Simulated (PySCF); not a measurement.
Gas-phase reaction: GeH₃F + 2 GeF₄ = 3 GeF₂ + 3 HF

Method: PySCF energies (xtb for GFN2) plus ideal-gas RRHO corrections (1 bar). † marks an energy on the PBE0/def2-TZVP geometry and frequencies; other levels use their own. MP2 freezes the core. All species are closed-shell singlets. B3LYP is the form with VWN-RPA correlation. Ge: all electrons, no relativistic terms. MP2 isn't extrapolated to the basis-set limit.

MP2/def2-TZVPP† gives ΔH°(298 K) = 317 kJ.

### Question
What do GFN2-xTB, B3LYP/def2-TZVP†, PBE0/def2-SVP† give?

### Answer
GFN2-xTB: -190 kJ; B3LYP/def2-TZVP†: 186 kJ; PBE0/def2-SVP†: 299 kJ. For scale, ΔH°(298 K) is 317 kJ at this level, 238 kJ at ωB97M-V/def2-TZVP†, and runs from -190 to 377 kJ over the 20 levels computed.
